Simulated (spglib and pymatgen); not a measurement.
Film: KPrTe4, P4/nbm, origin choice 1 (No. 125), a = b = 6.9890 Å, c = 8.8558 Å, α = β = γ = 90.00°.

Substrate: SrTiO3, Pm-3m (No. 221), a = b = c = 3.9127 Å, α = β = γ = 90.00°; face (001).

Task: How well do low-index faces of KPrTe4 match SrTiO3 (001)? Give a small common cell within about 3 % in length and 1 % in angle.

Result: Several could match; the one computed here: lattice matching after Zur and McGill, cells up to 250 Å², about 3 % in length and 1 % in angle, strain as put on the film; geometry alone, chemistry at the interface ignored.

```json
[
 {"film face": "(001)", "film meshes": "4", "substrate meshes": "13", "area (Å²)": "199.0", "side 1 (Å)": "14.11", "side 2 (Å)": "14.11", "angle (°)": "90.0", "strain 1 (%)": "+0.9", "strain 2 (%)": "+0.9"},
 {"film face": "(100)", "film meshes": "4", "substrate meshes": "16", "area (Å²)": "244.9", "side 1 (Å)": "11.07", "side 2 (Å)": "22.81", "angle (°)": "76.0", "strain 1 (%)": "-1.9", "strain 2 (%)": "+1.1"},
 {"film face": "(110)", "film meshes": "none", "substrate meshes": "–", "area (Å²)": "–", "side 1 (Å)": "–", "side 2 (Å)": "–", "angle (°)": "–", "strain 1 (%)": "–", "strain 2 (%)": "–"},
 {"film face": "(101)", "film meshes": "none", "substrate meshes": "–", "area (Å²)": "–", "side 1 (Å)": "–", "side 2 (Å)": "–", "angle (°)": "–", "strain 1 (%)": "–", "strain 2 (%)": "–"}
]
```

SrTiO3: The structure is the DFT-relaxed one (GGA, GGA+U or r2SCAN) of Materials Project entry mp-5229.

Structure: Materials Project mp-11132, relaxed with DFT. (spglib and pymatgen; tolerance 0.01 Å.)
